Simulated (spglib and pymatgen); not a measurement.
## RbCrCl3 structure problem

```cif
data_Cl24Cr8Rb8
_chemical_formula_sum 'Rb8 Cr8 Cl24'
_space_group_name_H-M_alt 'C2/c'
_space_group_IT_number 15
_space_group_name_Hall '-C 2yc'
_cell_length_a 12.24901
_cell_length_b 7.01204
_cell_length_c 12.74992
_cell_angle_alpha 90.000
_cell_angle_beta 94.514
_cell_angle_gamma 90.000
loop_
_atom_site_label
_atom_site_type_symbol
_atom_site_symmetry_multiplicity
_atom_site_Wyckoff_symbol
_atom_site_fract_x
_atom_site_fract_y
_atom_site_fract_z
_atom_site_occupancy
Rb1 Rb 8 f 0.33367 0.01982 0.63004 1
Cr1 Cr 4 a 0.00000 0.00000 0.00000 1
Cr2 Cr 4 e 0.00000 0.03866 0.75000 1
Cl1 Cl 8 f 0.07607 0.20444 0.14190 1
Cl2 Cl 8 f 0.08342 0.72669 0.14718 1
Cl3 Cl 8 f 0.33510 0.48251 0.08649 1
```

### Question
List the strongest reflections for Cu Kα radiation (λ = 1.54184 Å).

### Answer
Simulated powder pattern, Cu Kα, λ = 1.54184 Å (kinematic, ideal powder, no thermal factors, no anomalous dispersion; the 30 strongest lines at most, above 1 %, up to 2θ = 90°):

```csv
2θ (°),d (Å),I/Imax (%),hkl
14.51,6.106,20,(200)
14.57,6.081,40,(110)
19.35,4.587,26,(-2 0 2)
19.81,4.482,51,(-1 1 2)
20.61,4.310,16,(112)
25.30,3.520,87,(310)
25.40,3.506,44,(020)
28.08,3.178,42,(004)
31.50,2.840,63,(-4 0 2)
32.13,2.786,93,(-2 2 2)
32.29,2.772,58,(114)
32.78,2.732,28,(204)
33.16,2.702,100,(222)
33.55,2.671,51,(402)
35.67,2.517,14,(-2 2 3)
39.28,2.293,17,(-4 0 4)
40.24,2.241,45,(-2 2 4)
41.92,2.155,29,(224)
42.65,2.120,21,(404)
44.71,2.027,14,(330)
44.75,2.025,15,(-1 1 6)
46.93,1.936,21,(-5 1 4)
47.37,1.919,20,(-4 2 4)
49.31,1.848,17,(134)
51.61,1.771,11,(-2 2 6)
51.95,1.760,54,(620)
52.18,1.753,19,(040)
53.70,1.707,14,(226)
62.23,1.492,11,(-4 4 2)
62.48,1.487,13,(-3 1 8)
```

Structure: Materials Project mp-30027, relaxed with DFT. Worked out with spglib and pymatgen to 0.01 Å.
